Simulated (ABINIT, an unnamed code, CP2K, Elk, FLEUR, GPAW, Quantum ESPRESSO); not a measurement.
# Code comparison for YSI (P1, 3 atoms in the cell)

Self-consistent single point, at a second geometry (lattice scaled by 0.98). First geometry:

```
YSI
1.0
    4.54373     0.00000     0.00000
   -2.27187     3.93499     0.00000
    0.00000     0.00000     5.14258
Y S I
1 1 1
Direct
  0.00478   0.00802   0.01094
  0.33640   0.66848   0.99976
  0.65882   0.32350   0.48929
```

Shared settings, as the unnamed code writes them: kpoints.mp_grid.grid = 4 4 4; scf.occupations.method = fermi_dirac; scf.occupations.width = 0.02 eV. Potentials and cutoffs stand in the table.

| code | model | ΔF from the first geometry (meV/atom) | pressure (GPa) | largest force (eV/Å) | gap on the mesh (eV) | cutoff |
|---|---|---|---|---|---|---|
| ABINIT | PBEsol, norm-conserving pseudopotentials (PseudoDojo nc-sr-04 PBEsol standard) | -12.5 | 0.46 | 0.267 | 1.148 | 980 eV |
| Quantum ESPRESSO | PBEsol, GBRV 1.5 ultrasoft (PBESOL) pseudopotentials | -12.7 | 0.41 | 0.265 | 1.148 | 40 Ry |
| CP2K | PBEsol, GPW, DZVP-MOLOPT-SR-GTH basis, GTH-PBE potentials (GTH_POTENTIALS) | -9.8 | 0.79 | 0.280 | 1.128 | grid 500 Ry |
| GPAW | PBEsol, GPAW PAW datasets PBEsol (made by gpaw-setup) | -13.1 | 0.36 | 0.266 | 1.148 | 550 eV |
| unnamed code | PBEsol, PAW files made with PBE | -12.3 | 0.47 | 0.266 | 1.148 | default |
| Elk | PBEsol, all-electron FP-LAPW, Elk's shipped species files, APW+lo basis with extra local orbitals | -11.3 | – | – | 1.144 | rgkmax 7.5 |
| FLEUR | PBEsol, all-electron FLAPW (FLEUR), scalar-relativistic valence | -11.6 | – | 0.267 | 1.155 | Kmax 4.4 1/bohr |

Size of the force on each atom (eV/Å): Sizes of forces hide their directions.

```csv
code,Y1,S2,I3
ABINIT,0.267,0.256,0.064
Quantum ESPRESSO,0.265,0.255,0.065
CP2K,0.280,0.271,0.081
GPAW,0.266,0.256,0.065
unnamed code,0.266,0.256,0.064
FLEUR,0.267,0.257,0.065
```

A dash marks a value that a program does not give, or that is left out as unsure.

Gaps are read on the mesh.

On the unnamed code's run: spin-orbit coupling is off.

The spread over the programs that give each value: ΔF from the first geometry within 3.3 meV/atom; pressure within 0.43 GPa; largest force within 0.015 eV/Å; gap on the mesh within 0.027 eV.

CP2K uses small atom-centred bases, whose incompleteness enters pressures, forces and empty levels differently from a plane-wave cutoff. Elk and FLEUR treat all electrons, but the usual bases taken here (sphere radii, linearisation, local orbitals, empty states) were not tested for convergence, so the values are no reference for the others. The unnamed code's pressure is given at a fixed set of plane waves, as the other plane-wave codes print theirs.

The starting cell comes from a database of computed structures (which also holds hypothetical and non-ambient phases and stackings), without a prior relaxation at this level. Its atoms were displaced at random from the sites of space group no. 187. For this run, on top of that: lattice scaled by 0.98.

Keys are those of the unnamed code.
